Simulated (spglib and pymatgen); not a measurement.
KRb2ScF6: cubic, a = 9.1989 Å, b = 9.1989 Å, c = 9.1989 Å, α = 90.00°, β = 90.00°, γ = 90.00°.

### Question
Compute d for (2 -1 0) and (0 -1 1) and their interplanar angle.

### Answer
d(2 -1 0) = 4.114 Å, d(0 -1 1) = 6.505 Å, angle between normals 71.6°; both lie in the zone [-1 -2 -2].

### Question
Compute d for (110) and (1 -2 1) and their interplanar angle.

### Answer
d(110) = 6.505 Å, d(1 -2 1) = 3.755 Å, angle between normals 106.8°; both lie in the zone [1 -1 -3].

### Question
Give the spacings of the planes (-1 2 1) and (3 2 -2) and the angle between them.

### Answer
d(-1 2 1) = 3.755 Å, d(3 2 -2) = 2.231 Å, angle between normals 95.7°; both lie in the zone [-6 1 -8].

The structure is the DFT-relaxed one (GGA, GGA+U or r2SCAN) of Materials Project entry mp-9349. By spglib and pymatgen, symprec 0.01 Å.
